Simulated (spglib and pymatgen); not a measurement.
MnAg2SnTe4: a form to analyse

Space group I-42m (No. 121); a = b = 6.427 Å, c = 13.001 Å, α = β = γ = 90.00°

| atom | site | symmetry | x | y | z |
|---|---|---|---|---|---|
| Mn | 2a | -42m | 0.0000 | 0.0000 | 0.0000 |
| Ag | 4d | -4.. | 0.0000 | 0.5000 | 0.2500 |
| Sn | 2b | -42m | 0.0000 | 0.0000 | 0.5000 |
| Te | 8i | ..m | 0.2568 | 0.2568 | 0.3753 |

Task: List the spots of the zero-order Laue zone for the beam along [001].

Result: one of each Friedel pair, out to 0.62 1/Å (kinematic intensities, thin crystal, no double diffraction; above 0.5 % of the strongest):

```
hkl     g (1/Å)  d (Å)  I (%)
------  -------  -----  -----
200       0.311  3.214    2.2
020       0.311  3.214    2.2
220       0.440  2.272    100
2 -2 0    0.440  2.272    100
400       0.622  1.607     52
040       0.622  1.607     52
```

Coordinates from mp-1206045 of the Materials Project (computed, not measured). Analysis: spglib and pymatgen, 0.01 Å.
